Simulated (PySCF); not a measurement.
Gas-phase reaction: SnI₄ + SnH₄ = 2 SnI₂ + 2 H₂

Energies from PySCF (xtb for GFN2), thermal terms from the rigid-rotor harmonic-oscillator model, ideal gas at 1 bar. † marks an energy on the PBE0/def2-TZVP geometry and frequencies; other levels use their own. All species are closed-shell singlets. B3LYP is the form with VWN-RPA correlation. I, Sn: scalar-relativistic def2 core potential, no spin-orbit coupling. The harmonic model lacks anharmonicity and excited electronic states, which grow with temperature; levels with a mode under 35 cm⁻¹ are left out. Soft modes under 120 cm⁻¹ make the harmonic entropy rough for SnI₄, SnI₂.

```json
[
 {"level": "B3LYP/def2-TZVP†", "ΔE electronic, kJ": "-104", "ΔH°(298 K), kJ": "-111", "ΔS°(298 K), J/K": "274", "ΔG°(2500 K), kJ": "-772"},
 {"level": "BLYP/def2-TZVP†", "ΔE electronic, kJ": "-145", "ΔH°(298 K), kJ": "-152", "ΔS°(298 K), J/K": "274", "ΔG°(2500 K), kJ": "-814"},
 {"level": "GFN2-xTB", "ΔE electronic, kJ": "-284", "ΔH°(298 K), kJ": "-296", "ΔS°(298 K), J/K": "267", "ΔG°(2500 K), kJ": "-939"},
 {"level": "HF/def2-TZVP†", "ΔE electronic, kJ": "-37", "ΔH°(298 K), kJ": "-44", "ΔS°(298 K), J/K": "274", "ΔG°(2500 K), kJ": "-706"},
 {"level": "PBE/def2-SVP", "ΔE electronic, kJ": "-79", "ΔH°(298 K), kJ": "-85", "ΔS°(298 K), J/K": "273", "ΔG°(2500 K), kJ": "-740"},
 {"level": "PBE/def2-TZVP†", "ΔE electronic, kJ": "-88", "ΔH°(298 K), kJ": "-95", "ΔS°(298 K), J/K": "274", "ΔG°(2500 K), kJ": "-757"},
 {"level": "PBE0/def2-QZVP†", "ΔE electronic, kJ": "-47", "ΔH°(298 K), kJ": "-54", "ΔS°(298 K), J/K": "274", "ΔG°(2500 K), kJ": "-716"},
 {"level": "PBE0/def2-SVP†", "ΔE electronic, kJ": "-43", "ΔH°(298 K), kJ": "-50", "ΔS°(298 K), J/K": "274", "ΔG°(2500 K), kJ": "-712"},
 {"level": "LDA/def2-TZVP†", "ΔE electronic, kJ": "-10", "ΔH°(298 K), kJ": "-17", "ΔS°(298 K), J/K": "274", "ΔG°(2500 K), kJ": "-679"},
 {"level": "ωB97M-V/def2-TZVP†", "ΔE electronic, kJ": "-27", "ΔH°(298 K), kJ": "-34", "ΔS°(298 K), J/K": "274", "ΔG°(2500 K), kJ": "-696"},
 {"level": "ωB97X-V/def2-TZVP†", "ΔE electronic, kJ": "-8", "ΔH°(298 K), kJ": "-15", "ΔS°(298 K), J/K": "274", "ΔG°(2500 K), kJ": "-677"}
]
```
ΔH° is lowest at GFN2-xTB and highest at ωB97X-V/def2-TZVP†. No reference value is set beside these.
